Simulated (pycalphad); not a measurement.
Computed with pycalphad from the COST 507 light-alloy database (1999), at 1 atm. The data set is of 1999 and partly superseded. Amounts are mole fractions of atoms. Kinetics are ignored, which matters at the lower temperatures.

Give the equilibrium state of Mg-1.74Al (wt.%) at 77 °C.

hcp, fraction 0.978, with 0.76 Al wt.%; ALMG_GAMMA, fraction 0.022, with 44.0 Al wt.%.

Give the equilibrium state of Mg-1.74Al (wt.%) at 637 °C.

liquid, fraction 0.555, with 2.5 Al wt.%; hcp, fraction 0.445, with 0.76 Al wt.%.

Database names, with the compositions (at.%) that they take in these runs: ALMG_GAMMA: Mg 59 Al 41.
